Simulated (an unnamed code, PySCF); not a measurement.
Reaction (SMILES): COB(N)N -> CO[B]N + [NH2] (NH2) (the B-N bond at the site shown breaks; other sites are not compared here)
Geometries: B3LYP-D3(BJ)/def2-TZVP minima from the unnamed code, one conformer each, not searched for the lowest. Frequencies are from the unnamed code or PySCF.
Geometry of the first species:
```xyz
12

C      1.9003     0.2423    -0.1613
O      0.7962    -0.4281     0.4031
B     -0.5029    -0.0908     0.0664
N     -0.7934     0.9468    -0.8639
N     -1.5283    -0.8389     0.7021
H      1.9302     0.1280    -1.2507
H      2.8078    -0.1957     0.2537
H      1.8924     1.3111     0.0807
H     -1.7289     1.2048    -1.1198
H     -0.0889     1.4901    -1.3266
H     -1.3079    -1.5679     1.3561
H     -2.5095    -0.6994     0.5502
```
Charge 0, spin multiplicity 1.

Wanted: bond dissociation energy (enthalpy at 298 K, with B3LYP-D3(BJ) rigid-rotor harmonic-oscillator terms), in kJ/mol. Valence correlation only, unless marked. UHF or UKS for open shells. Spin-orbit coupling is left out. Non-relativistic. Basis-set limits of correlation are two-point, X^-3; Hartree-Fock from the larger set.

Level to compare with: CCSD(T)/CBS(cc-pVTZ,cc-pVQZ) (unnamed code), 535.9 kJ/mol. It is a level with limits of its own, and the differences hold the functionals' basis error too.

Question: Rank these functionals by how close they come to CCSD(T)/CBS(cc-pVTZ,cc-pVQZ), closest first: r2SCAN/def2-TZVPD (unnamed code); LC-wPBE/def2-TZVPD (unnamed code); BHLYP/def2-TZVPD (unnamed code).

Answer: LC-wPBE/def2-TZVPD (range-separated hybrid, 522.0 kJ/mol, difference -13.9), BHLYP/def2-TZVPD (global hybrid, 506.7 kJ/mol, difference -29.2), r2SCAN/def2-TZVPD (meta-GGA, 500.7 kJ/mol, difference -35.2)
